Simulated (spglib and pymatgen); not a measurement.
```cif
data_Cu8Rh16Se32
_chemical_formula_sum 'Cu8 Rh16 Se32'
_space_group_name_H-M_alt 'Fd-3m :1'
_space_group_IT_number 227
_space_group_name_Hall 'F 4d 2 3 -1d'
_cell_length_a 10.30405
_cell_length_b 10.30405
_cell_length_c 10.30405
_cell_angle_alpha 90.000
_cell_angle_beta 90.000
_cell_angle_gamma 90.000
loop_
_atom_site_label
_atom_site_type_symbol
_atom_site_symmetry_multiplicity
_atom_site_Wyckoff_symbol
_atom_site_fract_x
_atom_site_fract_y
_atom_site_fract_z
_atom_site_occupancy
Cu1 Cu 8 b 0.50000 0.50000 0.50000 1
Rh1 Rh 16 c 0.12500 0.12500 0.12500 1
Se1 Se 32 e 0.36606 0.36606 0.36606 1
```

Problem. How many optical modes are there at Γ, of which symmetry, and which show in IR and Raman spectra?

Solution. Point group m-3m, 14 atoms in the primitive cell, 42 modes. Γ = A1g + Eg + T1g + 3T2g + 2A2u + 2Eu + 5T1u + 2T2u. Acoustic: T1u. IR active: 4T1u. Raman active: A1g + Eg + 3T2g. Silent: T1g + 2A2u + 2Eu + 2T2u. (Labels as in phonopy's character tables, standard setting.)

Coordinates from mp-15614 of the Materials Project (computed, not measured). By spglib and pymatgen, symprec 0.01 Å.
